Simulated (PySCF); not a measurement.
Gas-phase reaction: 2 CH3Cl → CH2Cl + Cl + CH4

Method: PySCF energies plus ideal-gas RRHO corrections (1 bar). † marks an energy on the PBE0/def2-TZVP geometry and frequencies; other levels use their own. MP2 freezes the core. 6-31G* has spherical d functions here. Open shells (unrestricted): CH2Cl (multiplicity 2), Cl (multiplicity 2); the rest are closed-shell singlets. Spin-orbit splitting is ignored; it lowers the true energy and changes the entropy of Cl. B3LYP is the form with VWN-RPA correlation. CH2Cl: computed as isolated molecules; such fragments, hydroxides, amides, oligomers or adducts are transient or little studied in the gas. MP2 isn't extrapolated to the basis-set limit. Warning, point group unlike the PBE0 one: CH2Cl (B3LYP/6-31G*).

PBE/def2-TZVP† gives ΔH°(298 K) = 328 kJ.

Problem. What do HF/def2-TZVP†, B3LYP/6-31G*, MP2/def2-SVP† give?

Solution. HF/def2-TZVP†: 201 kJ; B3LYP/6-31G*: 312 kJ; MP2/def2-SVP†: 305 kJ. For scale, ΔH°(298 K) is 328 kJ at this level, 332 kJ at ωB97M-V/def2-TZVP†, and runs from 198 to 394 kJ over the 20 levels computed.
